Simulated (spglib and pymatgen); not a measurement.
Simulated powder pattern, Co Kα, λ = 1.79026 Å (kinematic, ideal powder, no thermal factors, no anomalous dispersion; the 14 strongest lines at most, above 1 %, up to 2θ = 90°):

```tsv
2θ (°)	I/Imax (%)
12.09	7.4
24.32	6.1
30.70	26
35.36	22
39.04	100
43.38	8.4
48.26	10
49.82	12
53.40	47
53.58	8.1
66.63	4.4
68.10	20
71.88	6.6
76.03	21
```

Task: Which structure gives this pattern?
A. Y2Co2I, P6₃/mmc (No. 194), a = b = 3.9846 Å, c = 17.0005 Å, α = β = 90.00°, γ = 120.00°
B. Y(CoGe)2, I4/mmm (No. 139), a = b = 3.9308 Å, c = 10.0510 Å, α = β = γ = 90.00°
C. YCoC2, Amm2 (No. 38), a = 3.5748 Å, b = 4.4777 Å, c = 5.9639 Å, α = β = γ = 90.00°
D. Y3IrI3, P2₁/m (No. 11), a = 8.8072 Å, b = 4.2876 Å, c = 12.2613 Å, α = γ = 90.00°, β = 93.86°

Result: A, Y2Co2I, P6₃/mmc (No. 194), a = b = 3.9846 Å, c = 17.0005 Å, α = β = 90.00°, γ = 120.00°

Other candidates: YCoC2, DFT-relaxed, Materials Project mp-4248; Y3IrI3, DFT-relaxed, Materials Project mp-28748; Y(CoGe)2, DFT-relaxed, Materials Project mp-4908.

Coordinates from mp-1205726 of the Materials Project (computed, not measured). Analysis: spglib and pymatgen, 0.01 Å.
